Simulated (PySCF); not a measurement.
Gas-phase reaction: 3 CrO2F2 + 2 O3 = 3 CrO3 + 3 F2O

Method: PySCF energies plus ideal-gas RRHO corrections (1 bar). † marks an energy on the PBE0/def2-TZVP geometry and frequencies; other levels use their own. CCSD(T) freezes the core. 6-31G* has spherical d functions here. All species are closed-shell singlets. CCSD(T) isn't extrapolated to the basis-set limit. Strong static correlation: O3, CrO3. Warning, large T1 diagnostic: CrO2F2, CrO3, O3 (CCSD(T)/def2-SVP†).

ωB97M-V/def2-TZVP† gives ΔH°(298 K) = 1367 kJ.

Problem. What do CCSD(T)/def2-SVP†, HF/6-31G*, PBE/def2-SVP give?

Solution. CCSD(T)/def2-SVP†: 1356 kJ; HF/6-31G*: 1331 kJ; PBE/def2-SVP: 1434 kJ. For scale, ΔH°(298 K) is 1367 kJ at this level, 1379 kJ at ωB97X-V/def2-TZVP†, and runs from 1292 to 1836 kJ over the 20 levels computed.
